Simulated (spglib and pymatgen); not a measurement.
Space group Cmce (No. 64); a = 6.036 Å, b = 11.461 Å, c = 8.293 Å, α = 90.00°, β = 90.00°, γ = 90.00°

```json
[
 {"atom": "Mg", "site": "4b", "symmetry": "2/m..", "x": "0.5000", "y": "0.5000", "z": "0.5000"},
 {"atom": "Mg", "site": "8e", "symmetry": ".2.", "x": "0.2500", "y": "0.1362", "z": "0.2500"},
 {"atom": "V", "site": "8f", "symmetry": "m..", "x": "0.0000", "y": "0.3797", "z": "0.3802"},
 {"atom": "O", "site": "16g", "symmetry": "1", "x": "0.2700", "y": "0.3823", "z": "0.0005"},
 {"atom": "O", "site": "8f", "symmetry": "m..", "x": "0.0000", "y": "0.0026", "z": "0.2540"},
 {"atom": "O", "site": "8f", "symmetry": "m..", "x": "0.0000", "y": "0.2516", "z": "0.2729"}
]
```

Q: What layers does a cut along (010) meet, and what is the surface unit cell?

A: Surface mesh 6.036 Å × 8.293 Å, angle 90.0°, area 50.06 Å². The stacking repeats (up to a lateral shift) every 5.730 Å. Layers (atoms within 0.1 Å grouped), per mesh:

```csv
layer,height (Å),atoms,formal charge,gap to next (Å)
1,0.01,O4 V2,+2,0.20
2,0.21,Mg2,+4,1.30
3,1.52,O4,-8,1.30
4,2.82,Mg2,+4,0.20
5,3.02,V2 O4,+2,1.36
6,4.38,O4 Mg2,-4,1.36
```

With formal charges Mg +2, V +5, O -2: the layers are charged, but a repeat unit that starts at layer 2 has no dipole, Tasker type II (non-polar for that cut).

Coordinates from mp-19034 of the Materials Project (computed, not measured). Worked out with spglib and pymatgen to 0.01 Å.
